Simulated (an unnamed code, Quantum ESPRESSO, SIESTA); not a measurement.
Code comparison for RuPt (P1, 2 atoms in the cell)

Relaxation of cell and atoms.

```
RuPt
1.0
    2.74633     0.00000     0.00000
    0.00000     2.74633     0.00000
    0.00000     0.00000     3.91487
Ru Pt
1 1
Direct
  0.97906   0.00229   0.00204
  0.52094   0.49772   0.49796
```

Shared settings, as the unnamed code writes them: kpoints.mp_grid.grid = 9 9 6; scf.occupations.method = fermi_dirac; scf.occupations.width = 0.1 eV. Potentials and cutoffs stand in the table.

```tsv
code	model	final volume (Å³/atom)	cutoff
unnamed code	PBEsol, PAW files made with PBE	14.16	default
SIESTA	GGA PBEsol, numerical atomic orbitals DZP, PseudoDojo PBEsol standard norm-conserving potentials (rewritten from UPF to PSML)	14.28	grid 300 Ry
Quantum ESPRESSO	PBEsol, GBRV 1.5 ultrasoft (PBESOL) pseudopotentials	14.11	40 Ry
```

On the unnamed code's run: spin-orbit coupling is off. Spin polarisation is off.

The spread over the programs that give each value: final volume within 0.17 Å³/atom.

SIESTA uses small atom-centred bases, whose incompleteness enters pressures, forces and empty levels differently from a plane-wave cutoff. The programs treat the finite-basis stress differently while the cell relaxes: the unnamed code adds an estimate of it.

The starting cell comes from a database of computed structures (which also holds hypothetical and non-ambient phases and stackings), without a prior relaxation at this level. Its atoms were displaced at random from the sites of space group no. 123.

Keys are those of the unnamed code.
